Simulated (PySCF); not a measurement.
Gas-phase reaction: 2 AlCl₃ + H₂O₂ + 6 HCl + Al₂O₂ ⇌ 4 AlCl₃.H₂O

Computed with PySCF (xtb for GFN2) and rigid-rotor harmonic-oscillator thermochemistry at 1 bar. S°(298 K) at PBE0/def2-TZVP differs from the NASA 1993 table for H₂O₂ (-8 J/mol/K), Al₂O₂ (-11 J/mol/K); whether the harmonic model or the table's entry is off was not settled. † marks an energy on the PBE0/def2-TZVP geometry and frequencies; other levels use their own. MP2 and CCSD(T) freeze the core. All species are closed-shell singlets. No R ln 2 is added for the mirror-image form of H₂O₂. Adducts (AlCl₃.H₂O) have no counterpoise correction, and HF, PBE, BLYP, B3LYP and PBE0 lack dispersion. AlCl₃.H₂O: computed as isolated molecules; such fragments, hydroxides, amides, oligomers or adducts are transient or little studied in the gas. MP2 isn't extrapolated to the basis-set limit; its ΔH°(298 K) is -1617.2 kJ in def2-SVP and -1542.7 kJ in def2-TZVPP. CCSD(T) isn't extrapolated to the basis-set limit; its ΔH°(298 K) is -1547.2 kJ in def2-SVP and -1487.4 kJ in def2-TZVPP. The harmonic model lacks anharmonicity and excited electronic states, which grow with temperature; levels with a mode under 35 cm⁻¹ are left out. Strong static correlation: Al₂O₂. Internal rotation in H₂O₂ is treated as a harmonic vibration of one conformer, which makes the entropy rough. Soft modes under 120 cm⁻¹ make the harmonic entropy rough for AlCl₃.H₂O. Warning, large T1 diagnostic: Al₂O₂ (CCSD(T)/def2-TZVPP†). Warning, point group unlike the PBE0 one: H₂O₂ (GFN2-xTB).

| level | ΔE electronic, kJ | ΔH°(298 K), kJ | ΔS°(298 K), J/K | ΔG°(1600 K), kJ |
|---|---|---|---|---|
| BLYP/def2-TZVP† | -1368 | -1289 | -735 | -178 |
| CCSD(T)/def2-TZVPP† | -1566 | -1487 | -735 | -377 |
| GFN2-xTB | -1416 | -1346 | -644 | -397 |
| MP2/def2-SVP† | -1695 | -1617 | -735 | -506 |
| PBE/def2-TZVP† | -1470 | -1391 | -735 | -281 |
| PBE0/def2-QZVP† | -1590 | -1512 | -735 | -401 |
ΔH° is lowest at MP2/def2-SVP† and highest at BLYP/def2-TZVP†. No reference value is set beside these.
